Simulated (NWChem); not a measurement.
System meant: CH4FeO2, quintet; SMILES C[O][Fe][OH]

The following NWChem deck was run.

```
start job
memory heap 200 mb stack 900 mb global 1100 mb
geometry units angstroms noautoz
  Fe    -0.373111    -0.475085    -0.001037
  O     -0.571817    -2.238189    -0.013029
  H     -1.371705    -2.764335     0.027577
  O     -0.041620     1.251642     0.012703
  C     -0.321042     2.593347    -0.003139
  H     -0.906600     2.916644     0.882620
  H      0.606490     3.200085    -0.006970
  H     -0.902270     2.897773    -0.898491
end
basis spherical
  Fe library def2-svp
  O library def2-svp
  H library def2-svp
  C library def2-svp
end
dft
  odft
  mult 5
  xc b3lyp
  iterations 4
  mulliken
end
task dft energy
```

End of the output:

```
     --------------------------
     Expectation value of S2:
     --------------------------
      <S2> =      6.0075 (Exact =     6.0000)

 center of mass
 --------------
 x =   0.03105625 y =  -0.14458738 z =  -0.00044906

 moments of inertia (a.u.)
 ------------------
         844.184497803785           0.000000000000          -0.000000000000
           0.000000000000          18.165465329489          -0.000000000000
          -0.000000000000          -0.000000000000         850.900990226426

     Multipole analysis of the density
     ---------------------------------

     L   x y z        total         alpha         beta         nuclear
     -   - - -        -----         -----         ----         -------
     0   0 0 0      0.000000    -28.000000    -24.000000     52.000000

     1   1 0 0     -0.657102     -0.408109     -0.248992      0.000000
     1   0 1 0      0.082754      1.848222     -1.765468      0.000000
     1   0 0 1      0.031377      0.013176      0.018201      0.000000

     2   2 0 0    -22.235759    -17.775286    -14.779796     10.319323
     2   1 1 0      2.081931      0.874045      0.881052      0.326834
     2   1 0 1     -0.078630     -0.006547     -0.008762     -0.063322
     2   0 2 0    -25.007041   -257.496596   -247.497232    479.986787
     2   0 1 1     -0.252578      0.049486      0.054489     -0.356552
     2   0 0 2    -23.282238    -15.910761    -13.048683      5.677207

 ------------------------------------------------------------------------
 dft energy failed                                                                                  0
 ------------------------------------------------------------------------
 ------------------------------------------------------------------------
  current input line :
    26: task dft energy
 ------------------------------------------------------------------------
 ------------------------------------------------------------------------
 This type of error is most commonly associated with calculations not reaching convergence criteria
 ------------------------------------------------------------------------
 For more information see the NWChem manual at https://nwchemgit.github.io

0:dft energy failed:Received an Error in Communication
```

Question: Can this run be used? If not, why, and what is the fix?

Answer: Convergence was not reached. Cause: the SCF was allowed too few iterations. This input runs:
```
start job
memory heap 200 mb stack 900 mb global 1100 mb
geometry units angstroms noautoz
  Fe    -0.373111    -0.475085    -0.001037
  O     -0.571817    -2.238189    -0.013029
  H     -1.371705    -2.764335     0.027577
  O     -0.041620     1.251642     0.012703
  C     -0.321042     2.593347    -0.003139
  H     -0.906600     2.916644     0.882620
  H      0.606490     3.200085    -0.006970
  H     -0.902270     2.897773    -0.898491
end
basis spherical
  * library def2-svp
end
dft
  odft
  mult 5
  xc b3lyp
  iterations 150
  mulliken
end
task dft energy
```
It converges to -1454.41917 Ha (B3LYP/def2-SVP, spin-unrestricted).
